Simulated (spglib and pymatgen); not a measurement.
## TbCuNi4 in P-6m2

Space group P-6m2 (No. 187); a = b = 4.8721 Å, c = 3.9188 Å, α = β = 90.00°, γ = 120.00°

```
atom  site  symmetry       x       y       z
----  ----  --------  ------  ------  ------
Tb      1a      -6m2  0.0000  0.0000  0.0000
Cu      1c      -6m2  0.3333  0.6667  0.0000
Ni      1e      -6m2  0.6667  0.3333  0.0000
Ni      3k       mm2  0.5005  0.0009  0.5000
```

What layers does a cut along (001) meet, and what is the surface unit cell?

Surface mesh 4.872 Å × 4.872 Å, angle 120.0°, area 20.56 Å². The stacking repeats (up to a lateral shift) every 3.919 Å. Layers (atoms within 0.1 Å grouped), per mesh:

```
layer  height (Å)     atoms  gap to next (Å)
-----  ----------  --------  ---------------
1            0.00  Cu Ni Tb             1.96
2            1.96       Ni3             1.96
```

Structure: Materials Project mp-1217589, relaxed with DFT. (spglib and pymatgen; tolerance 0.01 Å.)
